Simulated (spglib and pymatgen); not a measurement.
Space group P6/mmm (No. 191); a = b = 5.1011 Å, c = 8.1201 Å, α = β = 90.00°, γ = 120.00°

```tsv
atom	site	symmetry	x	y	z
Sc	1b	6/mmm	0.0000	0.0000	0.5000
Mn	6i	2mm	0.5000	0.5000	0.2496
Ge	2e	6mm	0.0000	0.0000	0.1616
Ge	2d	-6m2	0.3333	0.6667	0.5000
Ge	2c	-6m2	0.3333	0.6667	0.0000
```

In the conventional cell, repeated periodically, the Ge atom at (0.0000, 0.0000, 0.1616) of the first cell is replaced by Y; no atom relaxes.

Task: Which space group has the crystal after this change?

Result: Hexagonal, point group 6mm (order 12, from 24), Pearson symbol hP13. Geometry alone; nothing is said of energy. Sites in one of the equivalent settings:

Space group P6mm (No. 183); a = b = 5.1011 Å, c = 8.1201 Å, α = β = 90.00°, γ = 120.00°

```csv
atom,site,symmetry,x,y,z
Sc,1a,6mm,0.0000,0.0000,0.5000
Mn,3c,2mm,0.5000,0.5000,0.2496
Mn,3c,2mm,0.5000,0.5000,0.7504
Ge,1a,6mm,0.0000,0.0000,0.8384
Y,1a,6mm,0.0000,0.0000,0.1616
Ge,2b,3m.,0.3333,0.6667,0.5000
Ge,2b,3m.,0.3333,0.6667,0.0000
```

The structure is the DFT-relaxed one (GGA, GGA+U or r2SCAN) of Materials Project entry mp-19936. Analysis: spglib and pymatgen, 0.01 Å.
